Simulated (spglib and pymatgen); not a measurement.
**Tm₃Mn₃Ga₂Si: a form to analyse**

```
Tm3Mn3Ga2Si
1.0
    7.02742     0.00000     0.00000
   -3.51371     6.08592     0.00000
    0.00000     0.00000     3.86241
Tm Mn Ga Si
3 3 2 1
Direct
  0.40457   0.40457   0.50000
  0.00000   0.59543   0.50000
  0.59543   0.00000   0.50000
  0.22142   0.00000   0.00000
  0.77858   0.77858   0.00000
  0.00000   0.22142   0.00000
  0.66667   0.33333   0.00000
  0.33333   0.66667   0.00000
  0.00000   0.00000   0.50000
```

Give the reciprocal lattice vectors (with 2π) and the volume of the Brillouin zone.

rows in 1/Å:
```
0.8941  0.5162  0.0000
0.0000  1.0324  0.0000
0.0000  0.0000  1.6268
```

Zone volume 1.502 Å⁻³.

How many irreducible k-points remain of a Γ-centred 4×4×6 mesh, with time reversal?

16 of 96.

Which high-symmetry points and path would a band plot use?

Several could match; the one computed here: the path of Hinuma et al. (seekpath, lattice type hP2): Γ–M, M–K, K–Γ, Γ–A, A–L, L–H, H–A, L–M, H–K.

```json
[
 {"point": "Γ", "k1": "0.0000", "k2": "0.0000", "k3": "0.0000"},
 {"point": "M", "k1": "0.5000", "k2": "0.0000", "k3": "0.0000"},
 {"point": "K", "k1": "0.3333", "k2": "0.3333", "k3": "0.0000"},
 {"point": "A", "k1": "0.0000", "k2": "0.0000", "k3": "0.5000"},
 {"point": "L", "k1": "0.5000", "k2": "0.0000", "k3": "0.5000"},
 {"point": "H", "k1": "0.3333", "k2": "0.3333", "k3": "0.5000"}
]
```

The structure is the DFT-relaxed one (GGA, GGA+U or r2SCAN) of Materials Project entry mp-570450. By spglib and pymatgen, symprec 0.01 Å.
